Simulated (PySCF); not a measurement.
Gas-phase reaction: 2 GaBr3 + 3 F2 ⇌ Ga2F6 + 3 Br2

Method: PySCF energies plus ideal-gas RRHO corrections (1 bar). † marks an energy on the PBE0/def2-TZVP geometry and frequencies. MP2 freezes the core. All species are closed-shell singlets. Br, Ga: all electrons, no relativistic terms. Ga2F6: computed as isolated molecules; such fragments, hydroxides, amides, oligomers or adducts are transient or little studied in the gas. MP2 isn't extrapolated to the basis-set limit; its ΔH°(298 K) is -1265.0 kJ in def2-SVP and -1275.5 kJ in def2-TZVPP. The harmonic model lacks anharmonicity and excited electronic states, which grow with temperature; levels with a mode under 35 cm⁻¹ are left out. Soft modes under 120 cm⁻¹ make the harmonic entropy rough for GaBr3, Ga2F6.

```
level               ΔE electronic, kJ  ΔH°(298 K), kJ  ΔS°(298 K), J/K  ΔG°(2000 K), kJ
------------------  -----------------  --------------  ---------------  ---------------
HF/def2-TZVP†                   -1319           -1314             -163            -1019
MP2/def2-SVP†                   -1270           -1265             -163             -970
MP2/def2-TZVPP†                 -1280           -1275             -163             -981
PBE/def2-TZVP†                  -1143           -1138             -163             -843
PBE0/def2-QZVP†                 -1220           -1215             -163             -920
PBE0/def2-SVP†                  -1190           -1185             -163             -891
ωB97M-V/def2-TZVP†              -1219           -1214             -163             -920
ωB97X-V/def2-TZVP†              -1216           -1211             -163             -916
```
ΔH° is lowest at HF/def2-TZVP† and highest at PBE/def2-TZVP†. No reference value is set beside these.
